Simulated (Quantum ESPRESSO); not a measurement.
# Magnetic state of CrFe7 from several starts

Aim: find out which collinear order of CrFe7 costs least.

Method: PBE; plane waves with GBRV 1.5 PBE potentials, no spin-orbit coupling, in Quantum ESPRESSO 7.5.

This is a report of a sequence of runs, with most program output left out.

### Step 1. The structure

Symmetry: P4/mmm, No. 123, tetragonal system. The conventional cell has a = 5.737 Å, b = 5.737 Å, c = 2.868 Å, α = 90.00°, β = 90.00°, γ = 90.00°. Nearest to Fe lie 6 Fe at 2.48 Å and 2 Cr at 2.48 Å. Nearest to Fe lie 8 Fe at 2.48 Å. Fe has 8 Fe at 2.48 Å nearest. Cr has 8 Fe at 2.48 Å nearest. Farther neighbours are not listed.

The cell was typed by rule, not taken from a database of measured structures.

### Step 2. Run 1 (ferro ++++++++)

The signs are those of the starting moments on the seeded atoms, the atoms that are given a moment.

Contents of pw.in:

```
&CONTROL
  calculation = 'scf'
  prefix = 'pwscf'
  outdir = './tmp'
  pseudo_dir = './pseudo'
  disk_io = 'nowf'
/
&SYSTEM
  ibrav = 0
  celldm(1) = 8
  nat = 8
  ntyp = 2
  ecutwfc = 40
  ecutrho = 280
  nbnd = 88
  occupations = 'smearing'
  smearing = 'fd'
  degauss = 0.00367493
  nspin = 2
  starting_magnetization(1) = 0.1562
  starting_magnetization(2) = 0.2143
/
&ELECTRONS
  conv_thr = 1.6d-08
  electron_maxstep = 150
  mixing_beta = 0.3
/
ATOMIC_SPECIES
Fe     55.8450 fe_pbe_v1.5.uspp.F.UPF
Cr     51.9961 cr_pbe_v1.5.uspp.F.UPF
CELL_PARAMETERS alat
   1.3551107931809    0.0000000000000    0.0000000000000
   0.0000000000000    1.3551107931809    0.0000000000000
   0.0000000000000    0.0000000000000    0.6775553965904
ATOMIC_POSITIONS crystal
Fe      0.0000000000    0.0000000000    0.0000000000
Fe      0.2500000000    0.2500000000    0.5000000000
Fe      0.0000000000    0.5000000000    0.0000000000
Fe      0.2500000000    0.7500000000    0.5000000000
Fe      0.5000000000    0.0000000000    0.0000000000
Cr      0.7500000000    0.2500000000    0.5000000000
Fe      0.5000000000    0.5000000000    0.0000000000
Fe      0.7500000000    0.7500000000    0.5000000000
K_POINTS automatic
6 6 11 0 0 0
```

Launch:

```
$ OMP_NUM_THREADS=1 mpirun -n 4 pw.x -nk 4 -in pw.in > pw.out
```

The job ended after 5.1 min (4 MPI ranks of Arm Neoverse V2, shared host; peak memory 0.92 GiB).

Spin moment in the atom's sphere by atom:

```
atom  spin moment in the atom's sphere (μB)
 Fe1                                   2.30
 Fe2                                   2.46
 Fe3                                   2.30
 Fe4                                   2.68
 Fe5                                   2.30
 Cr6                                  -1.63
 Fe7                                   2.30
 Fe8                                   2.46
```

This step gave:

```yaml
smearing_term_ts: 0.03454 eV
magnetization: 14.62 μB
absolute_magnetization: 19.14 μB
final_state: ferrimagnetic
```

The typed signs were not kept.

Spin density in the ab plane at fractional z = 0.500, with atoms of Fe and Cr within 0.2 Å of it.

Ten even steps from '_' (-1.8 e/Å³) to '@' (4.9 e/Å³), each cell a mean:
```
::::::::::::::::::::::::::::::::
::::::----::::::::::::----::::::
::::--==++--::::::::--==++--::::
::::--##@@++--::::::--##@@++--::
::::--**##==--::::::--**##==--::
::::::------::::::::::------::::
::::::::::::::::::::::::::::::::
::::::::::::::::::::::::::::::::
::::::::::::::::::::::::::::::::
::::::----::::::::::::::::::::::
::::--==++--::::::::::......::::
::::--##@@++--::::::::____..::::
::::--**##==--::::::::____..::::
::::::------::::::::::::::::::::
::::::::::::::::::::::::::::::::
::::::::::::::::::::::::::::::::
```
Columns run along a (5.7 Å), rows up along b (5.7 Å). Atoms in or near the plane, at fractional coordinates: Fe at (0.25, 0.25), Fe at (0.25, 0.75), Cr at (0.75, 0.25), Fe at (0.75, 0.75).

Valence density in the ab plane at fractional z = 0.500, with atoms of Fe and Cr within 0.2 Å of it. It is the smooth field of the valence electrons, not physical close to the nuclei.

Ten even steps from '_' (0 e/Å³) to '@' (22 e/Å³), each cell a mean:
```
________________________________
________________________________
______--==..__________--==..____
____..%%@@==________..%%@@==____
____..**%%--________..**%%--____
______....____________....______
________________________________
________________________________
________________________________
________________________________
______--==..__________::--..____
____..%%@@==________..++++--____
____..**%%--__________==++::____
______....______________..______
________________________________
________________________________
```
Columns run along a (5.7 Å), rows up along b (5.7 Å). Atoms in or near the plane, at fractional coordinates: Fe at (0.25, 0.25), Fe at (0.25, 0.75), Cr at (0.75, 0.25), Fe at (0.75, 0.75).

### Step 3. Start 2: ferri +++++−++

Edit pw.in of step 2 so:

```diff
@@ -14,3 +14,3 @@
   ecutrho = 280
-  nbnd = 88
+  nbnd = 85
   occupations = 'smearing'
@@ -20,3 +20,3 @@
   starting_magnetization(1) = 0.1562
-  starting_magnetization(2) = 0.2143
+  starting_magnetization(2) = -0.2143
 /
```

It took 4 min on 4 MPI ranks; peak memory 0.83 GiB; 16 min of CPU time.

Spin moment in the atom's sphere by atom:

(Unchanged from step 2.)

This step gave:

| Item | Value |
| --- | --- |
| smearing term TS | 0.03455 eV |
| magnetization | 14.62 μB |
| absolute magnetization | 19.14 μB |
| final state | ferrimagnetic |

Spin density in the ab plane at fractional z = 0.500, with atoms of Fe and Cr within 0.2 Å of it.

Ten even steps from '_' (-1.8 e/Å³) to '@' (4.9 e/Å³), each cell a mean:
```
::::::::::::::::::::::::::::::::
::::::----::::::::::::----::::::
::::--==++--::::::::--==++--::::
::::--##@@++--::::::--##@@++--::
::::--**##==--::::::--**##==--::
::::::------::::::::::------::::
::::::::::::::::::::::::::::::::
::::::::::::::::::::::::::::::::
::::::::::::::::::::::::::::::::
::::::----::::::::::::::::::::::
::::--==++--::::::::::......::::
::::--##@@++--::::::::____..::::
::::--**##==--::::::::____..::::
::::::------::::::::::::::::::::
::::::::::::::::::::::::::::::::
::::::::::::::::::::::::::::::::
```
Columns run along a (5.7 Å), rows up along b (5.7 Å). Atoms in or near the plane, at fractional coordinates: Fe at (0.25, 0.25), Fe at (0.25, 0.75), Cr at (0.75, 0.25), Fe at (0.75, 0.75).

Valence density in the ab plane at fractional z = 0.500, with atoms of Fe and Cr within 0.2 Å of it. It is the smooth field of the valence electrons, not physical close to the nuclei.

Values in e/Å³, 16 rows by 16 columns, each cell a mean:
```
 0  0  0  0  0  0  0  0  0  0  0  0  0  0  0  0
 0  0  0  1  1  1  0  0  0  0  0  1  1  1  0  0
 0  0  1  7 11  4  1  0  0  0  1  7 11  4  1  0
 0  0  3 18 22 11  1  0  0  0  3 18 22 11  1  0
 0  0  2 13 18  7  1  0  0  0  2 13 18  7  1  0
 0  0  1  2  3  1  0  0  0  0  1  2  3  1  0  0
 0  0  0  0  0  0  0  0  0  0  0  0  0  0  0  0
 0  0  0  0  0  0  0  0  0  0  0  0  0  0  0  0
 0  0  0  0  0  0  0  0  0  0  0  0  0  0  0  0
 0  0  0  1  1  1  0  0  0  0  0  1  1  1  0  0
 0  0  1  7 11  4  1  0  0  0  1  6  9  4  1  0
 0  0  3 18 22 11  1  0  0  0  3 12 11  9  1  0
 0  0  2 13 18  7  1  0  0  0  2 10 12  6  1  0
 0  0  1  2  3  1  0  0  0  0  1  2  3  1  0  0
 0  0  0  0  0  0  0  0  0  0  0  0  0  0  0  0
 0  0  0  0  0  0  0  0  0  0  0  0  0  0  0  0
```
Columns run along a (5.7 Å), rows up along b (5.7 Å). Atoms in or near the plane, at fractional coordinates: Fe at (0.25, 0.25), Fe at (0.25, 0.75), Cr at (0.75, 0.25), Fe at (0.75, 0.75).

### Step 4. Run 3 (no spin polarisation)

Edit pw.in of step 3 so:

```diff
@@ -14,3 +14,3 @@
   ecutrho = 280
-  nbnd = 85
+  nbnd = 78
   occupations = 'smearing'
@@ -18,5 +18,2 @@
   degauss = 0.00367493
-  nspin = 2
-  starting_magnetization(1) = 0.1562
-  starting_magnetization(2) = -0.2143
 /
```

The job ended after 93 s (4 MPI ranks; peak memory 0.64 GiB; 6.2 min of CPU time).

This step gave:

- smearing term TS: 0.2520 eV
- final state: non-magnetic (no spin polarisation)

### Step 5. The states side by side

An order is kept where moments of 0.15 μB or more survive with the typed signs; meshes match where a doubled cell samples the same k points as the first cell.

Ferrimagnetic means that a moment over 0.15 μB on a transition or rare-earth metal, induced ones included, opposes the net moment. Orders:

```
               start    final state  typed order kept  energy over the lowest (meV a seeded atom)  largest site moment (μB)  net moment (μB a cell of the first run)  mesh matched  CPU time (s)
      ferro ++++++++  ferrimagnetic                no                                           0                     2.675                                    14.62           yes          1221
      ferri +++++-++  ferrimagnetic               yes                                           0                     2.675                                    14.62           yes         951.2
no spin polarisation   non-magnetic                 -                                       514.7                         0                                        0           yes         373.4
```

### Step 6. What came out

```json
{
 "lowest state found": "ferrimagnetic (from ferro ++++++++ and ferri +++++-++)",
 "largest site moment": "2.68 μB",
 "state without moments": "515 meV a seeded atom higher"
}
```

**Reading.** 1 start left the typed signs, so such an energy belongs to the state reached, not the one typed. Only these 3 starts were compared; other wavevectors, canted and longer-period orders were not. The cell was built by rule and the atoms were not relaxed, which can move these energies.

[Logs and program files are shortened in this print: banners, set-up blocks, solver, clock and traceback lines can be left out without a mark of their own.]

[Logs are printed without paths, hosts, clocks, repeated set-up lines and the standing remarks that a program may print on its own settings, such as how far it seeks lower states.]

[Hosts, paths, dates, database ids (printed as entryN), source tags and the programs' standing remarks are cut or masked in the printed files.]

[Where a cell is said to come from a database of computed structures, the database is the Materials Project.]
